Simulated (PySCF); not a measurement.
Gas-phase reaction: 3 SiH4 + Si = 2 Si2H6

Method: PySCF energies plus ideal-gas RRHO corrections (1 bar). † marks an energy on the PBE0/def2-TZVP geometry and frequencies; other levels use their own. MP2 freezes the core. 6-31G* has spherical d functions here. Open shells (unrestricted): Si (multiplicity 3, electronic degeneracy 9); the rest are closed-shell singlets. Spin-orbit splitting is ignored; it lowers the true energy and changes the entropy of Si. MP2 isn't extrapolated to the basis-set limit; its ΔH°(298 K) is -355.6 kJ in def2-SVP and -384.8 kJ in def2-TZVPP. The harmonic model lacks anharmonicity and excited electronic states, which grow with temperature; levels with a mode under 35 cm⁻¹ are left out. Internal rotation in Si2H6 is treated as a harmonic vibration of one conformer, which makes the entropy rough.

ΔH° and ΔS° at 298 K: HF/6-31G* -263 kJ, -240 J/K; M06-2X/def2-TZVP† -397 kJ, -235 J/K; MP2/def2-SVP† -356 kJ, -235 J/K; MP2/def2-TZVPP† -385 kJ, -235 J/K; PBE0/def2-QZVP† -412 kJ, -235 J/K; PBE0/def2-TZVP -412 kJ, -235 J/K.

**Question.** With the heat capacities included, give log10 K (1 bar) at 600, 800, 1000, 1200, 2500 K from HF/6-31G*, M06-2X/def2-TZVP†, MP2/def2-SVP†, MP2/def2-TZVPP†, PBE0/def2-QZVP†, PBE0/def2-TZVP.

**Answer.** 
```csv
T (K),HF/6-31G*,M06-2X/def2-TZVP†,MP2/def2-SVP†,MP2/def2-TZVPP†,PBE0/def2-QZVP†,PBE0/def2-TZVP
600,10.6,22.5,18.9,21.4,23.8,23.8
800,5.0,14.0,11.3,13.2,15.0,15.0
1000,1.7,9.0,6.8,8.3,9.8,9.8
1200,-0.5,5.6,3.8,5.1,6.3,6.3
2500,-5.8,-2.7,-3.5,-2.9,-2.4,-2.4
```
